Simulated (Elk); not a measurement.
**Rb2NiO2: moments or none**

Aim: find out whether Rb2NiO2 carries moments when they start parallel, and what they gain.

Main program and level: Elk 11.2.3 (patched build); PBE with U = 6.90 eV, J = 0.90 eV on Ni d; all-electron APW+lo, Dirac cores, scalar-relativistic bands.

### Step 1. Starting point

Symmetry: I4/mmm, No. 139, tetragonal system. Conventional cell: a = 4.166 Å, b = 4.166 Å, c = 13.146 Å, α = 90.00°, β = 90.00°, γ = 90.00°. Nearest to Rb lie 5 O at 2.86 to 2.97 Å. Nearest to Ni lie 2 O at 1.67 Å. Nearest to O lie 1 Ni at 1.67 Å and 5 Rb at 2.86 to 2.97 Å. Farther neighbours and most contacts between anions are not listed.

As a file:

```cif
data_structure
_symmetry_space_group_name_H-M 'I4/mmm'
_symmetry_Int_Tables_number 139
_cell_length_a 4.1660
_cell_length_b 4.1660
_cell_length_c 13.1460
_cell_angle_alpha 90.000
_cell_angle_beta 90.000
_cell_angle_gamma 90.000
_cell_volume 228.16
loop_
_atom_site_label
_atom_site_type_symbol
_atom_site_symmetry_multiplicity
_atom_site_Wyckoff_symbol
_atom_site_fract_x
_atom_site_fract_y
_atom_site_fract_z
_atom_site_occupancy
Rb1 Rb 4 e 0.00000 0.00000 0.34510 1
Ni1 Ni 2 a 0.00000 0.00000 0.00000 1
O1 O 4 e 0.00000 0.00000 0.12730 1
```

### Step 2. Order 1, typed as ferro +

The parallel start comes first: it fits the smallest cell, keeps the most symmetry and shows whether parallel moments form. A Hubbard term is added for the open shell, at a value in common use.

Moments are seeded by fields in the spheres (the last three columns under atoms), set against the wanted direction and reduced each loop.

elk.in reads:

```
tasks
  0
  33
  73

xctype
  20

rgkmax
  7.0

nempty
  12

swidth
  0.003

reducebf
  0.6

epsengy
  1e-05

maxscl
  100

lmaxi
  2

spinpol
  .true.

sppath
  './'

avec
  -3.93629951760 3.93629951760 12.42116981717
  3.93629951760 -3.93629951760 12.42116981717
  3.93629951760 3.93629951760 -12.42116981717

atoms
  3
  'Rb.in'
  2
  0.3451000000 0.3451000000 0.0000000000   0.000000 0.000000 0.000000
  0.6549000000 0.6549000000 0.0000000000   0.000000 0.000000 0.000000
  'Ni.in'
  1
  0.0000000000 0.0000000000 0.0000000000   0.000000 0.000000 -0.300000
  'O.in'
  2
  0.1273000000 0.1273000000 0.0000000000   0.000000 0.000000 0.000000
  0.8727000000 0.8727000000 0.0000000000   0.000000 0.000000 0.000000

ngridk
  6 6 6

dft+u
  1 1
  2 2 0.253570 0.033074

plot3d
  0 0 0
  1 0 0
  0 1 0
  0 0 1
  37 37 37
```

Command:

```bash
$ OMP_NUM_THREADS=2 elk
```

Numbers of over 12 decimals in the logs are rounded to 6 here.

The log of the run:

```text
Warning(linengy): could not find 1 linearisation energies in s.c. loop 6
Warning(linengy): could not find 1 linearisation energies in s.c. loop 7
Warning(gndstate): core states of species 2 leak from the muffin-tin :   0.7167339071E-02
Warning(gndstate): forces or DFT+U at lmaxo under 8 : 6
  [figures from our tests cut]: type lmaxo 8 and lmaxapw 10

--- INFO.OUT ---
┌─────────────────────────┐
│ Elk code version 11.2.3 │
└─────────────────────────┘

All units are atomic (Hartree, Bohr, etc.)

┌─────────────────────────────────────────────────┐
│ Ground-state run starting from atomic densities │
└─────────────────────────────────────────────────┘

Lattice vectors :
  -3.936299518       3.936299518       12.42116982
   3.936299518      -3.936299518       12.42116982
   3.936299518       3.936299518      -12.42116982

Reciprocal lattice vectors :
 -0.7642457692E-17  0.7981081316      0.2529224461
  0.7981081316     -0.7642457692E-17  0.2529224461
  0.7981081316      0.7981081316      0.3529697245E-17

Unit cell volume      :    769.8369721
Brillouin zone volume :   0.3222113544

Muffin-tin inner radius fraction :   0.1000000000E-01

Nuclei treated as point charges

Species : 1 (Rb)
 parameters loaded from : Rb.in
 name : rubidium
 nuclear charge    :   -37.00000000
 electronic charge :    37.00000000
 atomic mass :    155798.2686
 muffin-tin radius :    2.600000000
 number of radial points in muffin-tin :   1193
 inner part over the whole radius :   0.9947532429E-02
 number on inner part of muffin-tin    :    847
 approximate nuclear radius :   0.7999050501E-04
 number of mesh points to nuclear radius :    413
 atomic positions (lattice), magnetic fields (Cartesian) :
  1 :   0.34510000  0.34510000  0.00000000    0.00000000  0.00000000  0.00000000
  2 :  -0.34510000 -0.34510000  0.00000000    0.00000000  0.00000000  0.00000000

Species : 2 (Ni)
 parameters loaded from : Ni.in
 name : nickel
 nuclear charge    :   -28.00000000
 electronic charge :    28.00000000
 atomic mass :    106991.5231
 muffin-tin radius :    1.778531335
 number of radial points in muffin-tin :    993
 inner part over the whole radius :   0.9897513565E-02
 number on inner part of muffin-tin    :    695
 approximate nuclear radius :   0.7325707712E-04
 number of mesh points to nuclear radius :    341
 atomic positions (lattice), magnetic fields (Cartesian) :
  1 :   0.00000000  0.00000000  0.00000000    0.00000000  0.00000000 -0.30000000

Species : 3 (O)
 parameters loaded from : O.in
 name : oxygen
 nuclear charge    :   -8.000000000
 electronic charge :    8.000000000
 atomic mass :    29165.12205
 muffin-tin radius :    1.333898501
 number of radial points in muffin-tin :    593
 inner part over the whole radius :   0.9918826141E-02
 number on inner part of muffin-tin    :    404
 approximate nuclear radius :   0.5115538663E-04
 number of mesh points to nuclear radius :    176
 atomic positions (lattice), magnetic fields (Cartesian) :
  1 :   0.12730000  0.12730000  0.00000000    0.00000000  0.00000000  0.00000000
  2 :  -0.12730000 -0.12730000  0.00000000    0.00000000  0.00000000  0.00000000

Total number of atoms per unit cell :    5
Total muffin-tin volume :    190.6928951
 ratio of muffin-tin to unit cell volume :   0.2477055559

Spin treatment :
 spin-polarised
 global magnetic field (Cartesian) :    0.000000000       0.000000000       0.000000000
 collinear magnetisation in z-direction

Number of Bravais lattice symmetries :   16
Number of crystal symmetries         :   16
Crystal has inversion symmetry
Real symmetric eigensolver will be used

k-point grid :      6     6     6
k-point offset :    0.000000000       0.000000000       0.000000000
k-point set is reduced with full crystal symmetry group
Total number of k-points :       30

Muffin-tin radius times maximum |G+k| :    7.000000000
 using average radius
Maximum |G+k| for APW functions       :    3.628323522
Maximum (1/2)|G+k|²                   :    6.582365789
Maximum |G| for potential and density :    12.00000000
Constant for pseudocharge density :    8
 order of it for each species :   15  15  13
 order of it for pair densities of each species (exact exchange by exxq0 0: 15) :   15   8   4
Radial integration step length :    1

G-vector grid sizes :     54    54    54
Number of G-vectors :    22371

Maximum angular momentum used for
 APW functions            :    8
 outer part of muffin-tin :    6
 inner part of muffin-tin :    2

Total nuclear charge    :   -118.0000000
Total core charge       :    72.00000000
Total valence charge    :    46.00000000
Total excess charge     :    0.000000000
Total electronic charge :    118.0000000

Effective Wigner radius, rₛ :    1.159158211

Number of empty states         :     60
Total number of valence states :    168
Total number of core states    :     72

Third-order local-orbitals added for an l without core states : T
Total number of local-orbitals :     54

Exchange-correlation functional :     20     0     0
 Perdew-Burke-Ernzerhof, Phys. Rev. Lett. 77, 3865 (1996)
 gradient requirement :    1
 generalised gradient approximation (GGA)

DFT+U calculation
 fully localised limit (FLL)
 see Phys. Rev. B 52, R5467 (1995)
 species : 2 (Ni), l = 2, U =   0.25357000, J =   0.03307400

Smearing type :    3
 Fermi-Dirac
Smearing width :   0.3000000000E-02
Effective electronic temperature (K) :    947.3250744

Mixing type :    3
 Broyden mixing, J. Phys. A: Math. Gen. 17, L317 (1984)

Kohn-Sham potential initialised from atomic data

┌──────────────────────────────┐
│ Self-consistent loop started │
└──────────────────────────────┘

┌─────────────────┐
│ Loop number : 1 │
└─────────────────┘

Energies :
 Fermi                       :    -0.45863313045882E-02
 sum of occupied eigenvalues :     -4462.7600296785
 electron kinetic            :      7827.1006894765
 core electron kinetic       :      7561.0769726986
 Coulomb                     :     -15180.100435922
 Coulomb potential           :     -11915.733717608
 nuclear-nuclear             :     -863.65001278301
 electron-nuclear            :     -16730.597773177
 Hartree                     :      2414.1473500379
 Madelung                    :     -9222.2335771180
 xc potential                :     -374.01324502320
 xc effective B-field        :    -0.94139185579844E-01
 external B-field            :      0.000000
 exchange                    :     -277.31212423096
 correlation                 :     -5.496982
 DFT+U                       :     0.614949
 electron entropic           :    -0.36806407113032E-02
 total energy                :     -7635.1975848255
 (external B-field energy excluded from total)

Density of states at Fermi energy :    116.6044730
[...]
total moment                :    1.999999252

┌─────────────────┐
│ Loop number : 2 │
└─────────────────┘

Energies :
 Fermi                       :     0.88072993971102E-02
 sum of occupied eigenvalues :     -4463.1734442404
 electron kinetic            :      7827.0831221471
 core electron kinetic       :      7560.4412677668
 Coulomb                     :     -15181.505767956
 Coulomb potential           :     -11914.385739109
 nuclear-nuclear             :     -863.65001278301
 electron-nuclear            :     -16734.764129154
 Hartree                     :      2416.9083739812
 Madelung                    :     -9224.3128984011
 xc potential                :     -375.74503197240
 xc effective B-field        :    -0.119026
 external B-field            :      0.000000
 exchange                    :     -277.49332498830
 correlation                 :     -5.497618
 DFT+U                       :     0.668760
 electron entropic           :    -0.19479419339942E-06
 total energy                :     -7636.7448284302
 (external B-field energy excluded from total)

Density of states at Fermi energy :   0.1603242918E-02
 (states/Hartree/unit cell)

Estimated indirect band gap :   0.6971530000E-01
 from k-point 17 to k-point 4
Estimated direct band gap   :   0.7082200853E-01
 at k-point 17

Charges :
 core                        :    72.00000000
 valence                     :    46.00000000
 interstitial                :    8.513311774
 muffin-tins (core leakage)
  species : 1 (Rb)
   atom 1                    :    35.30058569     (  0.9379516120E-04)
   atom 2                    :    35.30058569     (  0.9379516120E-04)
  species : 2 (Ni)
   atom 1                    :    25.42138963     (  0.7274487601E-02)
  species : 3 (O)
   atom 1                    :    6.732063609     (  0.2484032214E-05)
   atom 2                    :    6.732063609     (  0.2484032214E-05)
 total in muffin-tins        :    109.4866882
 total calculated charge     :    117.9924050
 total charge                :    118.0000000
 error                       :   0.7594980371E-02

Moments :
 interstitial                :  -0.2300022672E-01
 muffin-tins
  species : 1 (Rb)
   atom 1                    :  -0.2780894986E-02
   atom 2                    :  -0.2780894986E-02
  species : 2 (Ni)
   atom 1                    :    1.873646666
  species : 3 (O)
   atom 1                    :   0.7745886390E-01
   atom 2                    :   0.7745886390E-01
 total in muffin-tins        :    2.023002604
 total moment                :    2.000002377

RMS change in Kohn-Sham potential (target) :    2.121288315     (  0.1000000000E-05)
Absolute change in total energy (target)   :    1.547243605     (  0.1000000000E-04)

[... loops 3 to 27 left out ...]

┌──────────────────┐
│ Loop number : 28 │
└──────────────────┘

Energies :
 Fermi                       :     0.140942
 sum of occupied eigenvalues :     -4450.4480696419
 electron kinetic            :      7827.6028630710
 core electron kinetic       :      7560.0079741089
 Coulomb                     :     -15179.904685205
 Coulomb potential           :     -11910.659598003
 nuclear-nuclear             :     -863.65001278301
 electron-nuclear            :     -16735.030245385
 Hartree                     :      2418.7755729634
 Madelung                    :     -9224.5748862031
 xc potential                :     -367.30451123593
 xc effective B-field        :    -0.86823444602344E-01
 external B-field            :      0.000000
 exchange                    :     -276.95100353774
 correlation                 :     -5.503032
 DFT+U                       :     0.671842
 electron entropic           :    -0.35025812963525E-09
 total energy                :     -7634.0840157954
 (external B-field energy excluded from total)

Density of states at Fermi energy :   0.1862780936E-05
 (states/Hartree/unit cell)

Estimated indirect band gap :   0.1125598526
 from k-point 1 to k-point 4
Estimated direct band gap   :   0.1138957677
 at k-point 1

Charges :
 core                        :    72.00000000
 valence                     :    46.00000000
 interstitial                :    9.130086417
 muffin-tins (core leakage)
  species : 1 (Rb)
   atom 1                    :    35.42802213     (  0.9299398821E-04)
   atom 2                    :    35.42802213     (  0.9299398821E-04)
  species : 2 (Ni)
   atom 1                    :    25.68064826     (  0.7167338529E-02)
  species : 3 (O)
   atom 1                    :    6.166610529     (  0.2508998440E-05)
   atom 2                    :    6.166610529     (  0.2508998440E-05)
 total in muffin-tins        :    108.8699136
 total calculated charge     :    117.9925355
 total charge                :    118.0000000
 error                       :   0.7464501434E-02

Moments :
 interstitial                :   0.1554443401
 muffin-tins
  species : 1 (Rb)
   atom 1                    :   0.2846782872E-02
   atom 2                    :   0.2846782872E-02
  species : 2 (Ni)
   atom 1                    :    1.493181270
  species : 3 (O)
   atom 1                    :   0.1728464124
   atom 2                    :   0.1728464124
 total in muffin-tins        :    1.844567660
 total moment                :    2.000012000

RMS change in Kohn-Sham potential (target) :   0.2446344253E-06 (  0.1000000000E-05)
Absolute change in total energy (target)   :   0.6429388122E-05 (  0.1000000000E-04)

Convergence targets achieved

┌──────────────────┐
│ Loop number : 29 │
└──────────────────┘

Energies :
 Fermi                       :     0.140943
 sum of occupied eigenvalues :     -4450.4480667396
 electron kinetic            :      7827.6028553325
 core electron kinetic       :      7560.0079771618
 Coulomb                     :     -15179.904671816
 Coulomb potential           :     -11910.659617526
 nuclear-nuclear             :     -863.65001278301
 electron-nuclear            :     -16735.030199048
 Hartree                     :      2418.7755400148
 Madelung                    :     -9224.5748630532
 xc potential                :     -367.30448107434
 xc effective B-field        :    -0.86823534375859E-01
 external B-field            :      0.000000
 exchange                    :     -276.95100256482
 correlation                 :     -5.503032
 DFT+U                       :     0.671842
 electron entropic           :    -0.35024788042507E-09
 total energy                :     -7634.0840092983
 (external B-field energy excluded from total)

Density of states at Fermi energy :   0.1862723660E-05
 (states/Hartree/unit cell)

Estimated indirect band gap :   0.1125600539
 from k-point 1 to k-point 4
Estimated direct band gap   :   0.1138958249
 at k-point 1

Charges :
 core                        :    72.00000000
 valence                     :    46.00000000
 interstitial                :    9.130086671
 muffin-tins (core leakage)
  species : 1 (Rb)
   atom 1                    :    35.42802213     (  0.9299399059E-04)
   atom 2                    :    35.42802213     (  0.9299399059E-04)
  species : 2 (Ni)
   atom 1                    :    25.68064656     (  0.7167339071E-02)
  species : 3 (O)
   atom 1                    :    6.166611259     (  0.2508998115E-05)
   atom 2                    :    6.166611259     (  0.2508998115E-05)
 total in muffin-tins        :    108.8699133
 total calculated charge     :    117.9925355
 total charge                :    118.0000000
 error                       :   0.7464501959E-02

Moments :
 interstitial                :   0.1554438650
 muffin-tins
  species : 1 (Rb)
   atom 1                    :   0.2846759741E-02
   atom 2                    :   0.2846759741E-02
  species : 2 (Ni)
   atom 1                    :    1.493182347
  species : 3 (O)
   atom 1                    :   0.1728461342
   atom 2                    :   0.1728461342
 total in muffin-tins        :    1.844568135
 total moment                :    2.000012000

┌──────────────────────────────┐
│ Self-consistent loop stopped │
└──────────────────────────────┘

Warning : core states of species 2 leak from the muffin-tin :   0.7167339071E-02

Warning : forces or DFT+U at lmaxo under 8 : 6

Wrote STATE.OUT
```

It took 9.4 min on 2 threads of Arm Neoverse V2, shared host; peak memory 0.31 GiB.

Spin moment in the muffin-tin sphere by atom:

```tsv
atom	spin moment in the muffin-tin sphere (μB)
Rb1	0.00
Rb2	0.00
Ni3	1.49
O4	0.17
O5	0.17
```

Numbers from this step:

```
density of states at the Fermi level : 6.85e-8 states/eV/cell
moment between the spheres           : 0.1554 μB
magnetization                        : 2.000 μB
final state                          : ferromagnetic
```

After 29 cycles the largest moment stands at 1.49 μB.

[end of part 1 of 3]

[Logs and program files are shortened in this print: banners, set-up blocks, solver, clock and traceback lines can be left out without a mark of their own.]

[Logs are printed without paths, hosts, clocks, repeated set-up lines and the standing remarks that a program may print on its own settings, such as how far it seeks lower states.]

[Hosts, paths, dates, database ids (printed as entryN), source tags and the programs' standing remarks are cut or masked in the printed files.]

[Where a cell is said to come from a database of computed structures, the database is the Materials Project.]
